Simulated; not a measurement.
## fluorophenylene with acetylide and direct metal-carbon ends, between Al atomic chains

Where do the molecule's levels lie against the Fermi level, and what passes?

Program: an electronic-structure code. Level of theory: DFT PBE, plane waves, PAW; relaxation of a junction, electrodes held but for their tips, in the first sound run; inputs show where later runs differ. Results are calculated unless marked as measured.

### Step 1. Set-up

The cell holds 24 atoms: 12 Al, 8 C, 1 F and 3 H. Cell: a = 11.010 Å, b = 7.000 Å, c = 35.738 Å, α = 90.0°, β = 90.0°, γ = 90.0°. Electrodes: Al atomic chain; the apex atoms were set 9.228 Å apart; the free molecule is C#Cc1cccc(F)c1. Regions: lower lead, 6 atoms (6 Al); bridge, 12 atoms (8 C, 1 F and 3 H); upper lead, 6 atoms (6 Al). Vacuum lies along a and b. The structure is stacked along c, and the current runs across the ab planes.

### Step 2. Relaxation of the scattering region

The bridge and the electrodes' tips relax, while 8 atoms stay at the lead's spacing, so that the ends still repeat as a lead.

input.yaml

```yaml
crystal:
  lattice:
    - [11.01, 0.0, 0.0]
    - [0.0, 7.0, 0.0]
    - [0.0, 0.0, 35.7379248357]
  atoms:
    - { symbol: Al, position: [0.492754171, 0.499999982, 0.0] }
    - { symbol: Al, position: [0.492754171, 0.499999982, 0.067435365] }
    - { symbol: Al, position: [0.492754171, 0.499999982, 0.13487073] }
    - { symbol: Al, position: [0.492754171, 0.499999982, 0.202306095] }
    - { symbol: Al, position: [0.492754171, 0.499999982, 0.269741459] }
    - { symbol: Al, position: [0.492754171, 0.499999982, 0.337176824] }
    - { symbol: C, position: [0.492241601, 0.499999955, 0.390370781] }
    - { symbol: C, position: [0.492001411, 0.499999933, 0.423971005] }
    - { symbol: C, position: [0.491782061, 0.499999915, 0.464000094] }
    - { symbol: C, position: [0.601348246, 0.499999877, 0.483602884] }
    - { symbol: C, position: [0.599566993, 0.499999975, 0.522508272] }
    - { symbol: F, position: [0.704684125, 0.500000189, 0.541386959] }
    - { symbol: C, position: [0.49056442, 0.499999901, 0.542197898] }
    - { symbol: C, position: [0.381006534, 0.499999878, 0.522645217] }
    - { symbol: C, position: [0.38164531, 0.499999991, 0.483536461] }
    - { symbol: H, position: [0.687906166, 0.499999811, 0.469072561] }
    - { symbol: H, position: [0.295315875, 0.499999834, 0.537751742] }
    - { symbol: H, position: [0.295888678, 0.500000178, 0.468411082] }
    - { symbol: Al, position: [0.492754171, 0.499999982, 0.595387811] }
    - { symbol: Al, position: [0.492754171, 0.499999982, 0.662823176] }
    - { symbol: Al, position: [0.492754171, 0.499999982, 0.730258541] }
    - { symbol: Al, position: [0.492754171, 0.499999982, 0.797693905] }
    - { symbol: Al, position: [0.492754171, 0.499999982, 0.86512927] }
    - { symbol: Al, position: [0.492754171, 0.499999982, 0.932564635] }
kpoints:
  mp_grid: { grid: [1, 1, 2] }
scf:
  occupations: { method: fermi_dirac, width: 0.1 }
hamiltonian:
  xc: pbe
relax:
  constraints: [{ sites: [0, 1, 2, 3, 20, 21, 22, 23] }]
  f_tol: 0.05
  max_steps: 35
```

Launch:

```sh
$ dft run input.yaml --threads 8 --pin off --max-ram 16384MiB --backend cpu --events-out ev --progress --plain --runs-dir out
```

Numbers of over 12 decimals in the logs are rounded to 6 here.

The program printed:

```text
Warning: the atoms were moved onto the symmetric positions of the space group found under crystal.symmetry.tolerance 1.0e-5 (fractional; no operation is sought that the atoms, as they stand in a round, miss by more than twice it, and no atom is moved by as much as it), and the run uses the moved positions. Before a round's move an operation carried an atom to 3.10e-6 Å from where it should land, the largest such dist [...]
Engine: dft, aarch64-unknown-linux-gnu
Pseudopotentials: kind: paw
Pseudopotential: Al, paw, valence charge 3, recommended cutoff 420 eV (normal), Al.paw
Pseudopotential: C, paw, valence charge 4, recommended cutoff 420 eV (normal), C.paw
Pseudopotential: F, paw, valence charge 7, recommended cutoff 420 eV (normal), F.paw
Pseudopotential: H, paw, valence charge 1, recommended cutoff 420 eV (normal), H.paw
Functional definition: PBE
  parameter kappa = 0.804
  parameter beta = 0.066725
  exchange = pbe_x(kappa = kappa, mu = beta*pi^2/3)
  correlation = pbe_c(beta = beta)
Crystal: 24 atoms, lattice volume = 2754.322 Å³
Basis set: ecut = 420 eV, 53913 PW (Γ), exchange–correlation on 150×96×480 points (8 copies of the dense FFT grid, shifted against one another)
Bands: 63, of which v1, the nominal top of the filled ones, is band 39 counted from 1 (38 counted from 0)
Symmetry: 2 space group operations
Space group: Pm (ITA 6), of the structure as read, at distance tolerance 1.4e-4 Å
k-points: 2
Non-local potential: Al, projectors of the file, l = 0: 2, l = 1: 2, l = 2: 1
Non-local potential: C, projectors of the file, l = 0: 2, l = 1: 2, l = 2: 1
Non-local potential: F, projectors of the file, l = 0: 2, l = 1: 2, l = 2: 1
Non-local potential: H, projectors of the file, l = 0: 2, l = 1: 1
PAW form: soft (Blöchl's): semilocal exchange-correlation on the pseudo side does not see the compensation charge
PAW one-centre angular grid: Al, 110 points (default); XC on 64 Gauss nodes
PAW one-centre angular grid: C, 110 points (default); XC on 64 Gauss nodes
PAW one-centre angular grid: F, 110 points (default); XC on 64 Gauss nodes
PAW one-centre angular grid: H, 110 points (default); XC on 64 Gauss nodes
Initial density: superposition of atomic densities (neutral atoms: chi_scale 0, normalization atom), corrected by the library's trained network
Initial wavefunctions: pseudopotential atomic-orbital guess
Functional: x = pbe(κ = 0.804, μ = 0.219515), c = pbe(β = 0.066725)
SCF iter   1: F=—  HF=-9287.038635 eV  |F-HF|=—  |Δ(HF+E_count)|=         —  Δρ=2.89e-3  dr2=4.48e0  ethr=1.77e-3  ⟨swp⟩=18.5  Hψ=1004  notcnv=0  defer=1
preconditioner: auto → LDOS  [metal: Δε(μ)=0.125 eV  Ē_g=6.000 eV  σ=0.100 eV  W_gap=0.30  n_scr=166 (ndim 8)  ℏωp=5.6 eV  f_vac=0.636  D(μ)=16.43/eV (n_scr^D=38)  β→1.0]
SCF iter   2: F=—  HF=-9286.889380 eV  |F-HF|=—  |Δ(HF+E_count)|=   1.49e-1  Δρ=2.34e-3  dr2=1.43e0  ethr=1.77e-3  ⟨swp⟩=4.0  Hψ=246  notcnv=0  defer=5
SCF iter   3: F=—  HF=-9286.831815 eV  |F-HF|=—  |Δ(HF+E_count)|=   5.76e-2  Δρ=1.26e-3  dr2=1.23e-1  ethr=1.77e-3  ⟨swp⟩=3.0  Hψ=261  notcnv=0  defer=3
SCF iter   4: F=—  HF=-9286.819941 eV  |F-HF|=—  |Δ(HF+E_count)|=   1.19e-2  Δρ=4.77e-4  dr2=1.25e-2  ethr=1.57e-4  ⟨swp⟩=2.0  Hψ=228  notcnv=0  defer=3
SCF iter   5: F=—  HF=-9286.819459 eV  |F-HF|=—  |Δ(HF+E_count)|=   4.83e-4  Δρ=1.62e-4  dr2=2.91e-3  ethr=1.60e-5  ⟨swp⟩=2.0  Hψ=188  notcnv=0  defer=3
SCF iter   6: F=—  HF=-9286.819521 eV  |F-HF|=—  |Δ(HF+E_count)|=   6.29e-5  Δρ=5.19e-5  dr2=3.19e-4  ethr=3.73e-6  ⟨swp⟩=1.5  Hψ=162  notcnv=0  defer=3
SCF iter   7: F=-9286.819536 eV  HF=-9286.819551 eV  |F-HF|=1.53e-5  |Δ(HF+E_count)|=   2.98e-5  Δρ=2.55e-5  dr2=4.46e-5  ethr=8.01e-8  ⟨swp⟩=3.0  Hψ=497  notcnv=0
SCF 1 converged in 7 iterations: F = -9286.819536 eV  dr2 = 4.46e-5
  greatest PAW one-centre occupation: 0.932 electrons in one spin orbital (limit 2), on the F atom at site 11 (counted from 0), in its partial waves of l = 0
relax step   1: F+E_penalty+E_count = -9286.81953583 eV  Δ(F+E_penalty+E_count) = +0.000e0 eV  max|allowed force component| = 3.587e0 eV/Å  Δτ_max = 0.0000 Å  (7 SCF iters, dr2 threshold 6.25e-5 eV, accepted)
Initial density: handed on by an earlier stage of this run
Initial wavefunctions: those handed on with the density
iter 1 solved again at ethr=2.71e-4 eV; its pass at ethr=3.10e-3 eV (dr2=2.11e-1 eV) is discarded
SCF iter   1: F=—  HF=-9286.987941 eV  |F-HF|=—  |Δ(HF+E_count)|=         —  Δρ=2.33e-3  dr2=2.21e-1  ethr=2.71e-4  ⟨swp⟩=1.0  Hψ=433  notcnv=0  defer=3
preconditioner: auto → LDOS  [metal: Δε(μ)=0.112 eV  Ē_g=6.116 eV  σ=0.100 eV  W_gap=0.27  n_scr=166 (ndim 8)  ℏωp=5.6 eV  f_vac=0.635  D(μ)=18.34/eV (n_scr^D=60)  β→1.0]
SCF iter   2: F=—  HF=-9286.971684 eV  |F-HF|=—  |Δ(HF+E_count)|=   1.63e-2  Δρ=1.49e-3  dr2=1.12e-1  ethr=2.71e-4  ⟨swp⟩=2.5  Hψ=243  notcnv=0  defer=3
SCF iter   3: F=—  HF=-9286.955361 eV  |F-HF|=—  |Δ(HF+E_count)|=   1.63e-2  Δρ=5.25e-4  dr2=9.20e-3  ethr=1.44e-4  ⟨swp⟩=2.0  Hψ=238  notcnv=0  defer=3
SCF iter   4: F=—  HF=-9286.954584 eV  |F-HF|=—  |Δ(HF+E_count)|=   7.77e-4  Δρ=1.01e-4  dr2=5.37e-4  ethr=1.18e-5  ⟨swp⟩=2.0  Hψ=200  notcnv=0  defer=3
SCF iter   5: F=—  HF=-9286.954654 eV  |F-HF|=—  |Δ(HF+E_count)|=   7.04e-5  Δρ=4.77e-5  dr2=1.74e-4  ethr=6.89e-7  ⟨swp⟩=2.0  Hψ=170  notcnv=0  defer=3
SCF iter   6: F=-9286.954637 eV  HF=-9286.954671 eV  |F-HF|=3.36e-5  |Δ(HF+E_count)|=   1.64e-5  Δρ=2.72e-5  dr2=5.80e-5  ethr=1.28e-7  ⟨swp⟩=3.0  Hψ=465  notcnv=0
SCF 2 converged in 6 iterations: F = -9286.954637 eV  dr2 = 5.80e-5
relax step   2: F+E_penalty+E_count = -9286.95463721 eV  Δ(F+E_penalty+E_count) = -1.351e-1 eV  max|allowed force component| = 6.951e-1 eV/Å  Δτ_max = 0.0525 Å  (6 SCF iters, dr2 threshold 1.00e-4 eV, accepted)
SCF iter   1: F=—  HF=-9286.990706 eV  |F-HF|=—  |Δ(HF+E_count)|=         —  Δρ=1.78e-3  dr2=6.22e-2  ethr=2.06e-3  ⟨swp⟩=2.0  Hψ=276  notcnv=0  defer=4
preconditioner: auto → LDOS  [metal: Δε(μ)=0.102 eV  Ē_g=6.107 eV  σ=0.100 eV  W_gap=0.25  n_scr=166 (ndim 8)  ℏωp=5.6 eV  f_vac=0.635  D(μ)=18.44/eV (n_scr^D=60)  β→1.0]
SCF iter   2: F=—  HF=-9286.988368 eV  |F-HF|=—  |Δ(HF+E_count)|=   2.34e-3  Δρ=1.09e-3  dr2=4.87e-2  ethr=7.97e-5  ⟨swp⟩=2.0  Hψ=238  notcnv=0  defer=4
SCF iter   3: F=—  HF=-9286.980180 eV  |F-HF|=—  |Δ(HF+E_count)|=   8.19e-3  Δρ=3.76e-4  dr2=4.04e-3  ethr=6.24e-5  ⟨swp⟩=2.0  Hψ=184  notcnv=0  defer=4
SCF iter   4: F=—  HF=-9286.980093 eV  |F-HF|=—  |Δ(HF+E_count)|=   8.73e-5  Δρ=6.55e-5  dr2=1.42e-4  ethr=5.18e-6  ⟨swp⟩=2.0  Hψ=186  notcnv=0  defer=4
[...]
relax step   9: F+E_penalty+E_count = -9287.22366586 eV  Δ(F+E_penalty+E_count) = -9.554e-2 eV  max|allowed force component| = 3.708e-1 eV/Å  Δτ_max = 0.2000 Å  (6 SCF iters, dr2 threshold 1.00e-4 eV, accepted)
relax step  10: F+E_penalty+E_count = -9287.33396873 eV  Δ(F+E_penalty+E_count) = -1.103e-1 eV  max|allowed force component| = 2.468e-1 eV/Å  Δτ_max = 0.1948 Å  (6 SCF iters, dr2 threshold 1.00e-4 eV, accepted)
relax step  11: F+E_penalty+E_count = -9287.43948389 eV  Δ(F+E_penalty+E_count) = -1.055e-1 eV  max|allowed force component| = 3.482e-1 eV/Å  Δτ_max = 0.1962 Å  (7 SCF iters, dr2 threshold 2.70e-5 eV, accepted)
relax step  12: F+E_penalty+E_count = -9287.53663181 eV  Δ(F+E_penalty+E_count) = -9.715e-2 eV  max|allowed force component| = 3.441e-1 eV/Å  Δτ_max = 0.1967 Å  (6 SCF iters, dr2 threshold 5.37e-5 eV, accepted)
relax step  13: F+E_penalty+E_count = -9287.60713883 eV  Δ(F+E_penalty+E_count) = -7.051e-2 eV  max|allowed force component| = 1.286e-1 eV/Å  Δτ_max = 0.1946 Å  (6 SCF iters, dr2 threshold 1.00e-4 eV, accepted)
relax step  14: F+E_penalty+E_count = -9287.61528547 eV  Δ(F+E_penalty+E_count) = -8.147e-3 eV  max|allowed force component| = 1.762e-1 eV/Å  Δτ_max = 0.1294 Å  (10 SCF iters, accepted)
relax step  15: F+E_penalty+E_count = -9287.61784120 eV  Δ(F+E_penalty+E_count) = -2.556e-3 eV  max|allowed force component| = 5.629e-2 eV/Å  Δτ_max = 0.0284 Å  (7 SCF iters, dr2 threshold 4.33e-6 eV, accepted)
relax step  16: F+E_penalty+E_count = -9287.61823914 eV  Δ(F+E_penalty+E_count) = -3.979e-4 eV  max|allowed force component| = 1.258e-1 eV/Å  Δτ_max = 0.0208 Å  (9 SCF iters, accepted)
SCF iter   1: F=—  HF=-9287.620812 eV  |F-HF|=—  |Δ(HF+E_count)|=         —  Δρ=9.21e-4  dr2=1.26e-2  ethr=1.43e-4  ⟨swp⟩=2.0  Hψ=284  notcnv=0  defer=2
preconditioner: auto → LDOS  [metal: Δε(μ)=0.127 eV  Ē_g=5.932 eV  σ=0.100 eV  W_gap=0.30  n_scr=166 (ndim 8)  ℏωp=5.6 eV  f_vac=0.628  D(μ)=16.61/eV (n_scr^D=42)  β→1.0]
SCF iter   2: F=—  HF=-9287.621025 eV  |F-HF|=—  |Δ(HF+E_count)|=   2.14e-4  Δρ=5.93e-4  dr2=1.36e-2  ethr=1.62e-5  ⟨swp⟩=2.5  Hψ=209  notcnv=0  defer=2
SCF iter   3: F=—  HF=-9287.618709 eV  |F-HF|=—  |Δ(HF+E_count)|=   2.32e-3  Δρ=2.21e-4  dr2=1.70e-3  ethr=1.62e-5  ⟨swp⟩=2.0  Hψ=186  notcnv=0  defer=2
SCF iter   4: F=—  HF=-9287.618403 eV  |F-HF|=—  |Δ(HF+E_count)|=   3.06e-4  Δρ=3.73e-5  dr2=5.42e-5  ethr=2.17e-6  ⟨swp⟩=2.0  Hψ=179  notcnv=0  defer=2
SCF iter   5: F=—  HF=-9287.618619 eV  |F-HF|=—  |Δ(HF+E_count)|=   2.17e-4  Δρ=1.53e-5  dr2=1.13e-5  ethr=6.95e-8  ⟨swp⟩=2.0  Hψ=185  notcnv=0  defer=2
SCF iter   6: F=—  HF=-9287.618619 eV  |F-HF|=—  |Δ(HF+E_count)|=   8.05e-8  Δρ=6.45e-6  dr2=3.34e-6  ethr=1.45e-8  ⟨swp⟩=2.0  Hψ=183  notcnv=0  defer=2
SCF iter   7: F=—  HF=-9287.618620 eV  |F-HF|=—  |Δ(HF+E_count)|=   5.44e-7  Δρ=3.85e-6  dr2=1.02e-6  ethr=4.28e-9  ⟨swp⟩=2.5  Hψ=196  notcnv=0  defer=2
SCF iter   8: F=—  HF=-9287.618620 eV  |F-HF|=—  |Δ(HF+E_count)|=   5.24e-8  Δρ=1.77e-6  dr2=1.61e-7  ethr=1.31e-9  ⟨swp⟩=2.0  Hψ=186  notcnv=0  defer=2
SCF iter   9: F=-9287.618620 eV  HF=-9287.618620 eV  |F-HF|=2.45e-9  |Δ(HF+E_count)|=   1.06e-8  Δρ=6.65e-7  dr2=1.88e-8  ethr=1.28e-10  ⟨swp⟩=5.0  Hψ=403  notcnv=0
SCF 17 converged in 9 iterations: F = -9287.618620 eV  dr2 = 1.88e-8
relax step  17: F+E_penalty+E_count = -9287.61861981 eV  Δ(F+E_penalty+E_count) = -3.807e-4 eV  max|allowed force component| = 1.307e-2 eV/Å  Δτ_max = 0.0221 Å  (9 SCF iters, accepted)
NSCF: frozen V_eff on 2 k-points
the band table was solved once a step of the walk had ended and its energy, with any forces and stress, was formed, with the checks that follow a solve (803 applications of the Hamiltonian). They found nothing against the state; the energy, forces and stress were not computed again (output.eigenvalues in the input reference)
SCF converged after 9 iterations
Free energy (F): -9287.618620 eV
Harris-Foulkes:  -9287.618620 eV  (|F-HF|=2.45e-9)
Internal energy: -9287.072647 eV  (E = F + TS)
E sigma→0 (E₀):  -9287.345634 eV
Entropy (-TS):   -0.545972 eV (-22.749 meV/atom)
Fermi energy:    -2.748603 eV
--- Per-component energies (eV) ---
  E_band       = -716.159449
  E_kinetic    = 1184.745400
  E_local      = -12702.361060  (includes V_loc(G=0)·N_el)
  E_nonlocal   = 434.045733
  E_hartree    = 5717.419363
  E_xc         = -925.130808
  E_vxc        = -901.519822  (∫ρ·V_xc dr)
  E_paw        = -6604.442817  (= ΣΔE_a)
  E_vpaw       = -165.905922  (= ΣTr[D̂ρ^β])
  E_aug_tail   = -0.001990  (compensation charges beyond the density's cutoff)
  E_ewald      = 3608.653532
  E_smearing   = -0.545972  (= −TS)
  E_closure    = 0.000000  (closes the sum)
  Σ components = -9287.618620   (vs F -9287.618620, Δ=0.00e0)
--- Forces (eV/Å), atoms counted from 1 ---
  atom   1  Al     0.00110894    -0.00000000     0.00408168
  atom   2  Al     0.05535628    -0.00000000     0.00847298
  atom   3  Al    -0.13736053     0.00000000    -0.35875938
  atom   4  Al     0.10061998    -0.00000000     1.05466301
  atom   5  Al     0.00031447     0.00000000    -0.00552739
  atom   6  Al     0.00196576    -0.00000000     0.00098629
  atom   7  C     -0.00352761    -0.00000000     0.00300144
  atom   8  C      0.00675505    -0.00000000    -0.01306795
  atom   9  C      0.00853334    -0.00000000     0.01263610
  atom  10  C     -0.00244387     0.00000000    -0.00460065
  atom  11  C      0.00335936    -0.00000000    -0.00405233
  atom  12  F      0.00157685     0.00000000    -0.00167783
  atom  13  C     -0.00884412    -0.00000000     0.00038686
  atom  14  C      0.00325374    -0.00000000    -0.00048021
  atom  15  C     -0.00880915     0.00000000     0.00327438
  atom  16  H     -0.00548914    -0.00000000     0.00112357
  atom  17  H      0.00248151    -0.00000000    -0.00215921
  atom  18  H     -0.00045674     0.00000000     0.00043702
  atom  19  Al    -0.00160901     0.00000000     0.00360809
  atom  20  Al     0.00156068    -0.00000000    -0.00611528
  atom  21  Al    -0.09693650     0.00000000    -1.05165773
  atom  22  Al     0.13691107    -0.00000000     0.36503507
  atom  23  Al    -0.05838574     0.00000000    -0.00081650
  atom  24  Al    -0.00005264    -0.00000000    -0.00886896
  max |Σ_I F_I| component: 1.18e-4 eV/Å
--- Band table (eV) ---
  k-point 0: bands = [... 35 lower, -3.0851, -3.0334, -2.8989, -2.8503, -2.6723, -2.5358, -2.5197, -2.1184, ... 20 higher]
  k-point 1: bands = [... 35 lower, -3.0851, -3.0360, -2.8830, -2.8505, -2.7235, -2.5349, -2.3952, -2.3036, ... 20 higher]
--- Relaxed structure (17 steps of the walk, 17 accepted, 0 SCFs on fresh bases) ---
  F+E_penalty+E_count = -9287.61861981 eV   max|allowed force component| = 1.307e-2 eV/Å
  atoms:
    - { symbol: Al, position: [0.492754171, 0.5, 0.0] }
    - { symbol: Al, position: [0.492754171, 0.5, 0.067435] }
    - { symbol: Al, position: [0.492754171, 0.5, 0.134871] }
    - { symbol: Al, position: [0.492754171, 0.5, 0.202306095] }
    - { symbol: Al, position: [0.392046, 0.5, 0.269461] }
    - { symbol: Al, position: [0.516323, 0.5, 0.333976] }
    - { symbol: C, position: [0.489745, 0.5, 0.387735] }
    - { symbol: C, position: [0.490580, 0.5, 0.422409] }
    - { symbol: C, position: [0.489075, 0.5, 0.462362] }
    - { symbol: C, position: [0.598256, 0.5, 0.483234] }
    - { symbol: C, position: [0.592558, 0.5, 0.522063] }
    - { symbol: F, position: [0.700490, 0.5, 0.540904] }
    - { symbol: C, position: [0.485312, 0.5, 0.543122] }
    - { symbol: C, position: [0.377675, 0.5, 0.521421] }
    - { symbol: C, position: [0.378268, 0.5, 0.482422] }
    - { symbol: H, position: [0.686106, 0.5, 0.469216] }
    - { symbol: H, position: [0.289580, 0.5, 0.535568] }
    - { symbol: H, position: [0.293027, 0.5, 0.466948] }
    - { symbol: Al, position: [0.474459, 0.5, 0.599478] }
    - { symbol: Al, position: [0.596403, 0.5, 0.664025] }
    - { symbol: Al, position: [0.492754171, 0.5, 0.730258541] }
    - { symbol: Al, position: [0.492754171, 0.5, 0.797694] }
    - { symbol: Al, position: [0.492754171, 0.5, 0.86512927] }
    - { symbol: Al, position: [0.492754171, 0.5, 0.932565] }
```

Wall time 1.8 min (8 threads of Arm Neoverse N1, shared host); peak memory 2.7 GiB; 12 min of CPU time.

The steps of the relaxation:

```tsv
step	energy less that of the first step (eV)	largest force component (eV/Å)
1	0.0000	3.5866
2	-0.1351	0.6951
3	-0.1606	0.2416
4	-0.1625	0.0613
5	-0.1651	0.0703
6	-0.1765	0.1347
7	-0.2191	0.2559
8	-0.3086	0.3608
9	-0.4041	0.3708
10	-0.5144	0.2468
11	-0.6199	0.3482
12	-0.7171	0.3441
13	-0.7876	0.1286
14	-0.7957	0.1762
15	-0.7983	0.0563
16	-0.7987	0.1258
17	-0.7991	0.0131
```

The run keeps the 2 symmetry operations that it works with, so distortions that break them were not tested.

The atoms that moved most (Å):

```tsv
atom	dx	dy	dz	length
Al20	1.141	0.000	0.043	1.142
Al5	-1.109	0.000	-0.010	1.109
Al6	0.259	0.000	-0.114	0.284
Al19	-0.201	0.000	0.146	0.249
H17	-0.063	0.000	-0.078	0.100
C7	-0.027	0.000	-0.094	0.098
C11	-0.077	0.000	-0.016	0.079
C13	-0.058	0.000	0.033	0.067
```

The relaxed structure:

```cif
data_structure
_symmetry_space_group_name_H-M 'P 1'
_symmetry_Int_Tables_number 1
_cell_length_a 11.0100
_cell_length_b 7.0000
_cell_length_c 35.7379
_cell_angle_alpha 90.000
_cell_angle_beta 90.000
_cell_angle_gamma 90.000
_cell_volume 2754.32
loop_
_atom_site_label
_atom_site_type_symbol
_atom_site_fract_x
_atom_site_fract_y
_atom_site_fract_z
_atom_site_occupancy
Al1 Al 0.49275 0.50000 0.00000 1
Al2 Al 0.49275 0.50000 0.06744 1
Al3 Al 0.49275 0.50000 0.13487 1
Al4 Al 0.49275 0.50000 0.20231 1
Al5 Al 0.39205 0.50000 0.26946 1
Al6 Al 0.51632 0.50000 0.33398 1
C7 C 0.48975 0.50000 0.38774 1
C8 C 0.49058 0.50000 0.42241 1
C9 C 0.48908 0.50000 0.46236 1
C10 C 0.59826 0.50000 0.48323 1
C11 C 0.59256 0.50000 0.52206 1
F12 F 0.70049 0.50000 0.54090 1
C13 C 0.48531 0.50000 0.54312 1
C14 C 0.37768 0.50000 0.52142 1
C15 C 0.37827 0.50000 0.48242 1
H16 H 0.68611 0.50000 0.46922 1
H17 H 0.28958 0.50000 0.53557 1
H18 H 0.29303 0.50000 0.46695 1
Al19 Al 0.47446 0.50000 0.59948 1
Al20 Al 0.59640 0.50000 0.66403 1
Al21 Al 0.49275 0.50000 0.73026 1
Al22 Al 0.49275 0.50000 0.79769 1
Al23 Al 0.49275 0.50000 0.86513 1
Al24 Al 0.49275 0.50000 0.93256 1
```

Numbers from this step:

- energy at zero smearing: -9287.3456 eV

The largest force component on a free atom ends at 0.013 eV/Å, under the limit of 0.05. The apex atoms end 9.50 Å apart, and their nearest bridge atoms lie at 1.94 Å (Al–C) and 2.02 Å (Al–C).

[end of part 1 of 3]

[Logs are printed without paths, hosts, clocks, repeated set-up lines and the standing remarks that a program may print on its own settings, such as how far it seeks lower states.]

[Hosts, paths, dates, database ids (printed as entryN), source tags and the programs' standing remarks are cut or masked in the printed files.]
